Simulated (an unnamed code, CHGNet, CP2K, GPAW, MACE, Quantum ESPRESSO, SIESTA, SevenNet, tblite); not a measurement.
**Ge(100) slab, H on the bottom face, dimerised (64 atoms) in CP2K**

Wanted: CP2K inputs and outputs for Ge(100) slab, H on the bottom face, dimerised (64 atoms), checked against a plane-wave reference.

Program: CP2K 2026.2. Level of theory: the method is named at each step. Results are calculated unless marked as measured.

### 1. Set-up

The cell holds 64 atoms: 48 Ge and 16 H. Its edges and angles: a = 16.003 Å, b = 8.002 Å, c = 17.956 Å, α = 90.0°, β = 90.0°, γ = 90.0°. It derives from Ge (diamond-structure). Diamond-structure Ge (a = 5.658 Å), (100) slab of 6 atomic planes, 4 x 2 surface cells, H on the broken bonds of the bottom face, 10 Å of vacuum; top atoms paired into dimers, p(2x2) buckling; displaced by a Gaussian of 0.02 Å. Then every atom was moved at random, 0.02 Å r.m.s. a Cartesian component (hydrogen 0.6 of that). Regions: slab, 48 atoms (48 Ge); hydrogen, 16 atoms (16 H). Vacuum lies along c.

The yardstick, on the same geometry:

- method: Kohn-Sham DFT, PBE, SSSP efficiency 1.3.0 pseudopotentials, plane waves (Quantum ESPRESSO 7.5); sssp-pbe-1.3.0-efficiency, cutoffs 45/360 Ry, Γ point
- r.m.s. force component: 0.6118 eV/Å
- longest force: 3.712 eV/Å
- time: 4.7 min on 4 MPI ranks of Arm Neoverse V2, shared host
- CPU time: 19 min

### 2. PBE, DZVP-MOLOPT-SR, 450/50 Ry, diagonalisation

Method: Kohn-Sham DFT, PBE, GTH-PBE pseudopotentials, Gaussian and plane waves, DZVP-MOLOPT-SR-GTH, diagonalisation.

input.inp reads:

```
&GLOBAL
  PROJECT cell
  RUN_TYPE ENERGY_FORCE
  PRINT_LEVEL LOW
&END GLOBAL
&FORCE_EVAL
  METHOD QS
  &DFT
    BASIS_SET_FILE_NAME BASIS_MOLOPT
    POTENTIAL_FILE_NAME GTH_POTENTIALS
    &MGRID
      CUTOFF 450
      REL_CUTOFF 50
    &END MGRID
    &QS
      EPS_DEFAULT 1.0E-12
    &END QS
    &SCF
      SCF_GUESS ATOMIC
      EPS_SCF 1.0E-06
      MAX_SCF 200
      ADDED_MOS 26
      &DIAGONALIZATION
        ALGORITHM STANDARD
      &END DIAGONALIZATION
      &SMEAR ON
        METHOD FERMI_DIRAC
        ELECTRONIC_TEMPERATURE [K] 580
      &END SMEAR
      &MIXING
        METHOD BROYDEN_MIXING
        ALPHA 0.15
        NBROYDEN 8
      &END MIXING
      &PRINT
        &RESTART OFF
        &END RESTART
      &END PRINT
    &END SCF
    &XC
      &XC_FUNCTIONAL PBE
      &END XC_FUNCTIONAL
    &END XC
    &PRINT
      &MULLIKEN ON
      &END MULLIKEN
      &LOWDIN ON
      &END LOWDIN
      &MO ON
        EIGENVALUES T
        OCCUPATION_NUMBERS T
        MO_INDEX_RANGE 93 116
        &EACH
          QS_SCF 0
        &END EACH
        ADD_LAST NUMERIC
      &END MO
    &END PRINT
  &END DFT
  &SUBSYS
    &CELL
      A 16.00324 0.00000 0.00000
      B 0.00000 8.00162 0.00000
      C 0.00000 0.00000 17.95585
    &END CELL
    &COORD
      Ge 2.01737 2.00449 5.86564
      Ge 0.03441 1.97632 7.25632
      Ge 0.00016 3.99505 8.70033
      Ge 2.01465 0.05273 10.09945
      Ge 2.01529 2.01265 11.55603
      Ge 0.01008 2.81681 12.91618
      Ge 2.04393 5.98313 5.89042
      Ge 0.01568 6.01298 7.28361
      Ge 15.98692 7.99306 8.71828
      Ge 2.06058 4.03498 10.09334
      Ge 1.97832 5.99297 11.62605
      Ge 0.08482 5.20169 12.26259
      Ge 6.04714 2.02657 5.85002
      Ge 4.00673 1.96984 7.31503
      Ge 4.02353 3.98337 8.71577
      Ge 6.03834 7.99578 10.13195
      Ge 6.03386 1.99816 11.57075
      Ge 4.01185 2.76888 12.27965
      Ge 6.05499 6.00658 5.89203
      Ge 4.06466 6.01970 7.27248
      Ge 4.07170 7.96657 8.72744
      Ge 5.98089 3.99017 10.11381
      Ge 6.01130 5.95929 11.52532
      Ge 3.99633 5.19289 12.90271
      Ge 10.02251 1.98296 5.85684
      Ge 8.02739 1.97904 7.30713
      Ge 8.02466 3.96464 8.73857
      Ge 10.00443 7.96457 10.09155
      Ge 10.01755 1.92799 11.58332
      Ge 8.02338 2.77208 12.96556
      Ge 10.03083 5.98569 5.87031
      Ge 8.08564 6.05883 7.29833
      Ge 8.05795 7.96161 8.71900
      Ge 10.05228 4.00057 10.09927
      Ge 10.01131 5.93584 11.54956
      Ge 8.04147 5.20089 12.23853
      Ge 14.01036 1.96776 5.87084
      Ge 12.02163 2.00129 7.26404
      Ge 12.01779 4.06946 8.72205
      Ge 13.94794 7.94481 10.15637
      Ge 14.03372 1.98280 11.54274
      Ge 11.99891 2.78392 12.30981
      Ge 14.03836 5.95625 5.89239
      Ge 12.05588 5.95809 7.34143
      Ge 12.01875 0.01088 8.72205
      Ge 14.01228 3.99329 10.12961
      Ge 13.99947 6.01394 11.52801
      Ge 12.03732 5.24370 12.95694
      H 2.02825 0.74727 4.98688
      H 2.01081 3.23073 5.00286
      H 2.04825 7.27467 5.03033
      H 2.04697 4.74000 4.97377
      H 6.04954 0.78336 4.99424
      H 5.98409 3.22065 4.98706
      H 6.02698 7.23394 4.98670
      H 6.02346 4.71543 5.02315
[... 4 atom lines left out ...]
      H 14.00460 0.76279 5.00968
      H 13.97819 3.24370 4.99191
      H 14.00540 7.20802 5.05996
      H 14.02252 4.76032 5.03967
    &END COORD
    &KIND Ge
      BASIS_SET DZVP-MOLOPT-SR-GTH-q4
      POTENTIAL GTH-PBE-q4
    &END KIND
    &KIND H
      BASIS_SET DZVP-MOLOPT-SR-GTH-q1
      POTENTIAL GTH-PBE-q1
    &END KIND
  &END SUBSYS
  &PRINT
    &FORCES ON
    &END FORCES
  &END PRINT
&END FORCE_EVAL
```

Started as:

```bash
$ OMP_NUM_THREADS=2 cp2k.psmp -i input.inp > output.txt
```

Numbers of over 12 decimals in the logs are rounded to 6 here.

The log of the run:

```text
CP2K| version string:                                       CP2K version 2026.2
 CP2K| Input file name                                                 input.inp
 GLOBAL| Basis set file name                                        BASIS_MOLOPT
 GLOBAL| Potential file name                                      GTH_POTENTIALS
 GLOBAL| Run type                                                   ENERGY_FORCE
 GLOBAL| Total number of message passing processes                             1
 GLOBAL| Number of threads for this process                                    2
 TOTAL NUMBERS AND MAXIMUM NUMBERS
  Total number of            - Atomic kinds:                                   2
                             - Atoms:                                         64
                             - Shell sets:                                    64
                             - Shells:                                       288
                             - Primitive Cartesian functions:                272
                             - Cartesian basis functions:                    752
                             - Spherical basis functions:                    704
  Maximum angular momentum of- Orbital basis functions:                        2
                             - Local part of the GTH pseudopotential:          2
                             - Non-local part of the GTH pseudopotential:      4
 SCF PARAMETERS         Density guess:                                    ATOMIC
                        max_scf:                                             200
                        eps_scf:                                        1.00E-06
                        added MOs                                        26    0
                        Mixing method:                            BROYDEN_MIXING
                                                charge density mixing in g-space
                        Smear method:                                FERMI_DIRAC
                        Electronic temperature [K]:                        580.0
                        Electronic temperature [a.u.]:                  1.84E-03
                        Accuracy threshold:                             1.00E-10
 Extrapolation method: initial_guess
 Number of electrons:                                                        208
 Number of occupied orbitals:                                                104
 Number of molecular orbitals:                                               130
 Number of orbital functions:                                                704
 Number of independent orbital functions:                                    704
 SCF WAVEFUNCTION OPTIMIZATION
  Step     Update method      Convergence         Total energy    Change
     1 NoMix/Diag. 0.15E+00     0.85914947      -196.7439071306 -1.97E+02
     2 Broy./Diag. 0.15E+00     0.04494347      -196.2564156689  4.87E-01
     3 Broy./Diag. 0.15E+00     0.15921700      -196.0943579857  1.62E-01
     4 Broy./Diag. 0.15E+00     0.07276357      -196.8098622815 -7.16E-01
     5 Broy./Diag. 0.15E+00     0.02841914      -196.8542565645 -4.44E-02
     6 Broy./Diag. 0.15E+00     0.02005669      -196.8988936287 -4.46E-02
     7 Broy./Diag. 0.15E+00     0.00900123      -196.9220208134 -2.31E-02
[...]
31 Broy./Diag. 0.15E+00     0.00000541      -196.9707194388 -9.69E-06
    32 Broy./Diag. 0.15E+00     0.00000219      -196.9707235301 -4.09E-06
    33 Broy./Diag. 0.15E+00     0.00000091      -196.9707223272  1.20E-06
  *** SCF run converged in    33 steps ***
  Electronic density on regular grids:       -208.0000000000        0.0000000000
  Core density on regular grids:              207.9999999993       -0.0000000007
  Total charge density on r-space grids:       -0.0000000007
  Total charge density g-space grids:          -0.0000000007
  Overlap energy of the core charge distribution:               1.73728e-05
  Self energy of the core charge distribution:               -423.769065
  Core Hamiltonian energy:                                    104.835603
  Hartree energy:                                             183.950868
  Exchange-correlation energy:                                -61.980501
  Electronic entropic energy:                                  -0.00764447
  Fermi energy:                                                -0.0071756
  Total energy:                                              -196.970722
  Total energy (extrapolated to T->0):                       -196.966900
 MO| EIGENVALUES AND OCCUPATION NUMBERS
 MO|
 MO|  Index      Eigenvalue [a.u.]        Eigenvalue [eV]             Occupation
 MO|     93              -0.041758              -1.136285               2.000000
 MO|     94              -0.039867              -1.084848               2.000000
 MO|     95              -0.035948              -0.978186               2.000000
 MO|     96              -0.032493              -0.884166               1.999998
 MO|     97              -0.031710              -0.862861               1.999997
 MO|     98              -0.025134              -0.683934               1.999887
[...]
MO|    114               0.056538               1.538488               0.000000
 MO|    115               0.058076               1.580326               0.000000
 MO|    116               0.061366               1.669849               0.000000
 MO| Sum:                                                             208.000000
 MO| E(Fermi):           -0.007176 a.u.         -0.195258 eV
 !-----------------------------------------------------------------------------!
                     Mulliken Population Analysis
 #  Atom  Element  Kind  Atomic population                           Net charge
       1     Ge       1          3.970532                              0.029468
       2     Ge       1          4.068628                             -0.068628
       3     Ge       1          3.973672                              0.026328
       4     Ge       1          3.957549                              0.042451
       5     Ge       1          3.994274                              0.005726
       6     Ge       1          3.985866                              0.014134
[...]
# Total charge                            208.000000                  0.000000
 !-----------------------------------------------------------------------------!
 LOWDIN POPULATION ANALYSIS
 #  Atom  Element  Kind  Atomic population                           Net charge
[...]
62     H        2          1.196386                             -0.196386
      63     H        2          1.214994                             -0.214994
      64     H        2          1.230152                             -0.230152
 # Total charge                            208.000000                  0.000000
 ENERGY| Total FORCE_EVAL ( QS ) energy [hartree]           -196.970706
 FORCES| Atomic forces [hartree/bohr]
 FORCES|   Atom     x               y               z               |f|
 FORCES|      1  3.13867107E-03 -1.25167532E-02  5.25791625E-03   1.39343478E-02
 FORCES|      2 -5.60389013E-03  4.82944134E-03  4.54558668E-03   8.68270963E-03
 FORCES|      3  4.00677671E-03 -4.23730975E-03 -2.06250364E-03   6.18570730E-03
 FORCES|      4  1.56618741E-03 -1.25985795E-02  6.18681901E-03   1.41228141E-02
 FORCES|      5 -3.10701533E-02 -4.17119712E-03 -3.49502297E-03   3.15431212E-02
 FORCES|      6  1.35912202E-03 -1.70699820E-02  1.01815283E-02   1.99222242E-02
[...]
FORCES|     62  1.18819549E-04 -1.43257617E-02  2.04606073E-03   1.44716250E-02
 FORCES|     63 -2.88885767E-04 -2.12490774E-03 -5.67354823E-03   6.06529780E-03
 FORCES|     64  9.55184026E-04 -9.35148086E-03 -1.23097182E-02   1.54884387E-02
 FORCES| Sum    -2.11361037E-06 -1.62191743E-06  2.78800094E-06
 FORCES| Total atomic force                                       3.85628243E-06
```

Hardware: 2 threads of Arm Neoverse V2, shared host.

Banners, paths, timers and routine set-up lines are dropped from the logs unmarked, and long logs keep their key lines alone; longer cuts are marked.

Against the reference:

| Quantity | Value |
| --- | --- |
| r.m.s. force component | 0.5963 eV/Å |
| r.m.s. difference of force components | 51.4 meV/Å |
| longest difference of force vectors | 180.6 meV/Å |
| force difference over r.m.s. force | 8.402 % |
| slope of forces against the reference's | 0.9715 |
| correlation of force components | 0.9967 |

Length of the force difference by element (eV/Å):

```
element  atoms   mean   most
     Ge     48  0.075   0.18
      H     16  0.053  0.066
```

Local excerpt of 10 atoms (numbers count through the whole input) about Ge6, which has 3 bonded neighbours where the commonest count for Ge is 4; x, y, z are measured from there.

```
atom      x      y      z  distance (Å)  bonds  Mulliken charge (e)     Fx     Fy  Fz (eV/Å)
 Ge6   0.00   0.00   0.00          0.00      3                 0.01   0.07  -0.88       0.52
Ge12   0.07   2.38  -0.65          2.47      3                 0.01  -2.51  -0.94       0.61
Ge41  -1.98  -0.83  -1.37          2.55      4                 0.01   0.91  -0.28       0.17
 Ge5   2.01  -0.80  -1.36          2.55      4                 0.01  -1.60  -0.21      -0.18
Ge46  -2.00   1.18  -2.79          3.63      4                -0.09   0.05   0.04      -0.77
Ge10   2.05   1.22  -2.82          3.70      4                -0.09  -0.53  -0.25      -0.38
Ge11   1.97   3.18  -1.29          3.95      4                 0.00   2.95   1.73      -1.04
Ge47  -2.01   3.20  -1.39          4.03      4                 0.00  -0.59  -0.56       0.66
Ge18   4.00  -0.05  -0.64          4.05      3                 0.01   0.22   0.54       0.50
Ge42  -4.01  -0.03  -0.61          4.06      3                 0.01   0.36   0.58       0.27
```

Forces lie 8.4 % from the reference's.

### 3. PBE, TZVP-MOLOPT (SR for Ge), 450/50 Ry, diagonalisation

Method: Kohn-Sham DFT, PBE, GTH-PBE pseudopotentials, Gaussian and plane waves, TZVP-MOLOPT-GTH, diagonalisation.

Changes to input.inp since step 2:

```diff
@@ -9,2 +9,3 @@
     BASIS_SET_FILE_NAME BASIS_MOLOPT
+    BASIS_SET_FILE_NAME BASIS_MOLOPT_UCL
     POTENTIAL_FILE_NAME GTH_POTENTIALS
@@ -65,7 +66,8 @@
     &END CELL
-    &COORD
-[... 64 atom lines left out: the same atoms as in the first run ...]
-    &END COORD
+    &TOPOLOGY
+      COORD_FILE_NAME structure.xyz
+      COORD_FILE_FORMAT XYZ
+    &END TOPOLOGY
     &KIND Ge
-      BASIS_SET DZVP-MOLOPT-SR-GTH-q4
+      BASIS_SET TZVP-MOLOPT-SR-GTH-q4
       POTENTIAL GTH-PBE-q4
@@ -73,3 +75,3 @@
     &KIND H
-      BASIS_SET DZVP-MOLOPT-SR-GTH-q1
+      BASIS_SET TZVP-MOLOPT-GTH-q1
       POTENTIAL GTH-PBE-q1
```

structure.xyz reads:

```xyz
64

Ge 2.01737 2.00449 5.86564
Ge 0.03441 1.97632 7.25632
Ge 0.00016 3.99505 8.70033
Ge 2.01465 0.05273 10.09945
Ge 2.01529 2.01265 11.55603
Ge 0.01008 2.81681 12.91618
Ge 2.04393 5.98313 5.89042
Ge 0.01568 6.01298 7.28361
Ge 15.98692 7.99306 8.71828
Ge 2.06058 4.03498 10.09334
Ge 1.97832 5.99297 11.62605
Ge 0.08482 5.20169 12.26259
Ge 6.04714 2.02657 5.85002
Ge 4.00673 1.96984 7.31503
Ge 4.02353 3.98337 8.71577
Ge 6.03834 7.99578 10.13195
Ge 6.03386 1.99816 11.57075
Ge 4.01185 2.76888 12.27965
Ge 6.05499 6.00658 5.89203
Ge 4.06466 6.01970 7.27248
[... 40 atom lines left out ...]
H 14.00460 0.76279 5.00968
H 13.97819 3.24370 4.99191
H 14.00540 7.20802 5.05996
H 14.02252 4.76032 5.03967
```

The log of the run:

```text
CP2K| version string:                                       CP2K version 2026.2
 CP2K| Input file name                                                 input.inp
 GLOBAL| Basis set file name                                        BASIS_MOLOPT
 GLOBAL| Potential file name                                      GTH_POTENTIALS
 GLOBAL| Run type                                                   ENERGY_FORCE
 GLOBAL| Total number of message passing processes                             1
 GLOBAL| Number of threads for this process                                    2
[... lines left out ...]
                        Smear method:                                FERMI_DIRAC
[... lines left out ...]
 Number of electrons:                                                        208
[... lines left out ...]
  Step     Update method    Convergence         Total energy    Change
[... lines left out ...]
  *** SCF run converged in    30 steps ***
[... lines left out ...]
  Fermi energy:                                                -0.011016
  Total energy:                                              -197.107238
  Total energy (extrapolated to T->0):                       -197.103483
[... lines left out ...]
 MO| E(Fermi):           -0.011016 a.u.         -0.299759 eV
[... lines left out ...]
       2     Ge       1          4.038646                             -0.038646
       3     Ge       1          3.997269                              0.002731
[...]
# Total charge                            208.000000                  0.000000
 !-----------------------------------------------------------------------------!
 LOWDIN POPULATION ANALYSIS
 #  Atom  Element  Kind  Atomic population                           Net charge
[...]
63     H        2          1.141274                             -0.141274
      64     H        2          1.151667                             -0.151667
 # Total charge                            208.000000                  0.000000
 ENERGY| Total FORCE_EVAL ( QS ) energy [hartree]           -197.107251
 FORCES| Atomic forces [hartree/bohr]
 FORCES|   Atom     x               y               z               |f|
 FORCES|      1  3.11510467E-03 -1.21813639E-02  7.39242790E-03   1.45855234E-02
 FORCES|      2 -5.60001601E-03  4.82675521E-03  4.66112062E-03   8.73978207E-03
 FORCES|      3  4.05387571E-03 -4.29122298E-03 -1.91803826E-03   6.20704226E-03
[...]
FORCES|     63 -3.16818992E-04 -1.44558836E-03 -6.37405884E-03   6.54360192E-03
 FORCES|     64  9.90552864E-04 -9.14396729E-03 -1.26652518E-02   1.56525377E-02
 FORCES| Sum    -2.35446347E-06 -2.03725675E-06  2.47642001E-06
 FORCES| Total atomic force                                       3.97826210E-06
```

Compared with the plane-wave run:

| Property | Result |
| --- | --- |
| r.m.s. force component | 0.5997 eV/Å |
| r.m.s. difference of force components | 32.15 meV/Å |
| longest difference of force vectors | 158.7 meV/Å |
| force difference over r.m.s. force | 5.256 % |
| slope of forces against the reference's | 0.979 |
| correlation of force components | 0.9988 |

Against the first run (8.4 %), the force difference from the reference is 5.3 %, with 912 basis functions against 704: the larger basis brings the forces nearer.

The difference per atom is largest on Ge (0.051 eV/Å on average, against 0.013 on H).

[end of part 1 of 3]

[Also dropped from logs without a mark: logging warnings of Python, and SIESTA's first energy breakdown and zero terms.]

[Logs are printed without paths, hosts, clocks, repeated set-up lines and the standing remarks that a program may print on its own settings, such as how far it seeks lower states.]

[Hosts, paths, dates, database ids (printed as entryN), source tags and the programs' standing remarks are cut or masked in the printed files.]
